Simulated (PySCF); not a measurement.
Gas-phase reaction: 2 SiS + H2 ⇌ 2 SH + 2 Si

Energies from PySCF (xtb for GFN2), thermal terms from the rigid-rotor harmonic-oscillator model, ideal gas at 1 bar. 'Table' is the NASA 1993 thermochemical table (part measured, part estimated). † marks an energy on the PBE0/def2-TZVP geometry and frequencies; other levels use their own. CCSD(T) freezes the core. 6-31G* has spherical d functions here. Open shells (unrestricted): SH (multiplicity 2), Si (multiplicity 3); the rest are closed-shell singlets. GFN2 has no spin-polarisation term. Spin-orbit splitting is ignored; it lowers the true energy and changes the entropy of SH, Si. B3LYP is the form with VWN-RPA correlation. CCSD(T) isn't extrapolated to the basis-set limit. The table's entry may be an old estimate for SiS, SH (not checked at source). Warning, large T1 diagnostic: SiS (CCSD(T)/def2-TZVPP†).

```tsv
level	ΔH°(298 K), kJ
table	966.7
B3LYP/6-31G*	898.9
CCSD(T)/def2-TZVPP†	907.9
GFN2-xTB	948.3
M06-2X/def2-TZVP†	961.9
PBE/def2-SVP	948.5
PBE/def2-TZVP†	[?]
PBE0/def2-TZVP	[?]
r2SCAN/def2-TZVP†	[?]
ωB97M-V/def2-TZVP†	[?]
```

Task: Fill in the missing entries.

Result: 
- PBE/def2-TZVP†, ΔH°(298 K), kJ: 955.1
- PBE0/def2-TZVP, ΔH°(298 K), kJ: 910.6
- r2SCAN/def2-TZVP†, ΔH°(298 K), kJ: 929.3
- ωB97M-V/def2-TZVP†, ΔH°(298 K), kJ: 963.0
